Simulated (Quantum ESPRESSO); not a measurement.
```
AlRb3Cl6
1.0
    0.00000     5.44581     5.44581
    5.44581     0.00000     5.44581
    5.44581     5.44581     0.00000
Rb Al Cl
3 1 6
Direct
  0.75000   0.75000   0.75000
  0.25000   0.25000   0.25000
  0.50000   0.50000   0.50000
  0.00000   0.00000   0.00000
  0.78470   0.21530   0.21530
  0.21530   0.78470   0.78470
  0.21530   0.78470   0.21530
  0.78470   0.21530   0.78470
  0.21530   0.21530   0.78470
  0.78470   0.78470   0.21530
```
The cell comes from the Materials Project (a computed structure). It is Rb3AlCl6 in Fm-3m; whether this form has been observed was not checked. Stability against distortions was not tested.

A lattice sum over point charges, one formal value an element (Rb +1, Al +3, Cl -1), with no Sternheimer factor, costs far less than a self-consistent run. Taken along the main axis of each site's self-consistent tensor, it gives:

```tsv
site	V along that axis, point charges (a.u.)
Cl (atoms 5, 6, 7, 8, 9, 10)	0.058
```

Question: How do the values of the PAW reconstruction of the field gradient on a scalar-relativistic PBE ground state (a modified build of Quantum ESPRESSO, JTH datasets) compare?

Answer: 
```tsv
site	Vzz, PAW (a.u.)	PAW over point charges
Cl	1.059	18
```
  Cores are frozen. Against all-electron runs on small test molecules, this scheme's |Vzz| missed by −3 to −9 % on Cl.
